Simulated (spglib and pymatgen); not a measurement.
Cs2NaLaBr6 structure problem

```
CELL_PARAMETERS angstrom
      0.00000     5.87137     5.87137
      5.87137     0.00000     5.87137
      5.87137     5.87137     0.00000
ATOMIC_POSITIONS crystal
  Cs 0.75000 0.75000 0.75000
  Cs 0.25000 0.25000 0.25000
  Na 0.00000 0.00000 0.00000
  La 0.50000 0.50000 0.50000
  Br 0.25035 0.74965 0.74965
  Br 0.74965 0.25035 0.25035
  Br 0.74965 0.25035 0.74965
  Br 0.25035 0.74965 0.25035
  Br 0.74965 0.74965 0.25035
  Br 0.25035 0.25035 0.74965
```

Task: Give the reciprocal lattice vectors (with 2π) and the volume of the Brillouin zone.

Result: rows in 1/Å:
```
-0.5351   0.5351   0.5351
 0.5351  -0.5351   0.5351
 0.5351   0.5351  -0.5351
```

Zone volume 0.6128 Å⁻³.

Task: Reduce the Γ-centred 4×4×4 Monkhorst–Pack mesh by symmetry and time reversal: how many points are left?

Result: 8 of 64.

Coordinates from mp-1079096 of the Materials Project (computed, not measured). (spglib and pymatgen; tolerance 0.01 Å.)
